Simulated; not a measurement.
This concerns the strain energy of C, cell A over cell B. The value is E(A) − E(B), in meV per atom.

A: C (I4₁/amd), 8 atoms in the cell, strained: lattice held at the given values, k-point mesh 8×8×8 on the run's own vectors.
```yaml
crystal:
  lattice:
    - [3.91682, 0.00000, 0.00000]
    - [0.00000, 3.53226, 0.00000]
    - [0.00000, 0.00000, 3.53226]
  atoms:
    - { symbol: C, position: [0.50000, 0.00000, 0.50000] }
    - { symbol: C, position: [0.25000, 0.25000, 0.25000] }
    - { symbol: C, position: [0.50000, 0.50000, 0.00000] }
    - { symbol: C, position: [0.25000, 0.75000, 0.75000] }
    - { symbol: C, position: [0.00000, 0.00000, 0.00000] }
    - { symbol: C, position: [0.75000, 0.25000, 0.75000] }
    - { symbol: C, position: [0.00000, 0.50000, 0.50000] }
    - { symbol: C, position: [0.75000, 0.75000, 0.25000] }
```

B: C (diamond, Fd-3m), 8 atoms in the cell, strained: lattice held at the given values, k-point mesh 8×8×8 on the run's own vectors.
```
C
1.0
    3.56075     0.00000     0.00000
    0.00000     3.56075     0.00000
    0.00000     0.00000     3.56075
C
8
Direct
  0.50000   0.00000   0.50000
  0.25000   0.25000   0.25000
  0.50000   0.50000   0.00000
  0.25000   0.75000   0.75000
  0.00000   0.00000   0.00000
  0.75000   0.25000   0.75000
  0.00000   0.50000   0.50000
  0.75000   0.75000   0.25000
```

Plane-wave PAW calculations with the program, its default PAW set, cutoff 420 eV, 500 eV for r2SCAN. The structures are at rest with PBE, within the held lattices; other levels are single points on them. HSE06 runs on coarser k-point meshes, mended by the PBE difference between the two meshes. Neutral cells; Fermi-Dirac smearing of at most 0.05 eV in the solids, energies taken to zero width. The lattices are those relaxed with PBE or held as stated, so at other levels the solids can be strained, which adds to the spread. A dispersion term (D3(BJ), or D4 for r2SCAN) was computed beside these levels and is taken off wherever the name lacks it. The PAW files were made for PBE and serve at the other functionals too. Space groups of crystals are read within 0.01 Å. Static lattices, no vibrational contributions. No structure search was made; lower ones may exist. No phonons were computed, so the higher form may be unstable once its symmetry is let go.

Question: What value does PBE give?

Answer: 160 meV/atom for A less B, so C (diamond, Fd-3m) (B) lies lower.

Question: What do the other levels give, and how wide is the spread?

Answer: 
```
Method  value (meV/atom)  less PBE
------  ----------------  --------
r2SCAN               179        19
HSE06                196        36
```

The levels shown span 36 meV/atom, from PBE (160) to HSE06 (196).
